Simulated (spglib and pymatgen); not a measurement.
Space group P6₃/mmc (No. 194); a = b = 4.2661 Å, c = 8.0556 Å, α = β = 90.00°, γ = 120.00°

```json
[
 {"atom": "Ce", "site": "2a", "symmetry": "-3m.", "x": "0.0000", "y": "0.0000", "z": "0.0000"},
 {"atom": "Cu", "site": "2d", "symmetry": "-6m2", "x": "0.6667", "y": "0.3333", "z": "0.2500"},
 {"atom": "Ge", "site": "2c", "symmetry": "-6m2", "x": "0.3333", "y": "0.6667", "z": "0.2500"}
]
```

Question: List all atoms of the conventional cell.

Answer: 6 atoms, in fractional coordinates:

```tsv
atom	x	y	z
Ce	0.0000	0.0000	0.0000
Ce	0.0000	0.0000	0.5000
Cu	0.3333	0.6667	0.7500
Cu	0.6667	0.3333	0.2500
Ge	0.3333	0.6667	0.2500
Ge	0.6667	0.3333	0.7500
```

Coordinates from mp-20766 of the Materials Project (computed, not measured). Analysis: spglib and pymatgen, 0.01 Å.
